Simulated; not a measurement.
**Step by step: formation energy of ZnO (rock salt, Fm-3m) from the elements**

We look at the formation energy of ZnO (rock salt, Fm-3m) from the elements. Reaction: Zn (hcp) + 1/2 O2 (gas) → ZnO (rock salt). A negative value means that the right-hand side lies lower. The value is per atom of the solid.

ZnO (rock salt, Fm-3m), 6 atoms in the cell. Conventional cell: a = b = c = 4.2936 Å, α = β = γ = 90.00°.

Method: PAW, neutral cells at 0 K with nuclei at rest, on structures from PBE+D3(BJ). The program runs with its default PAW set. Space groups of crystals are read within 0.01 Å.

Total energies of the cells in eV, at zero smearing width. They compare only within one column; the weights balance every element.

| cell | atoms | weight | PBE+D3(BJ) |
|---|---|---|---|
| ZnO (rock salt) | 6 | +1 | -11661.21850 |
| Zn (hcp) | 2 | −3/2 | -6638.89362 |
| O2 (gas) | 2 | −3/2 | -1129.94420 |

PBE+D3(BJ): (-11661.21850) − 3/2 × (-6638.89362) − 3/2 × (-1129.94420) = -7.962 eV; dividing by 6 atoms gives -1.33 eV/atom.

What follows from the PBE+D3(BJ) value: A formula unit of ZnO has 2 atoms, so it forms with -1.3270 × 2 = -2.654 eV, or -256.1 kJ/mol at 96.485 kJ/mol per eV.
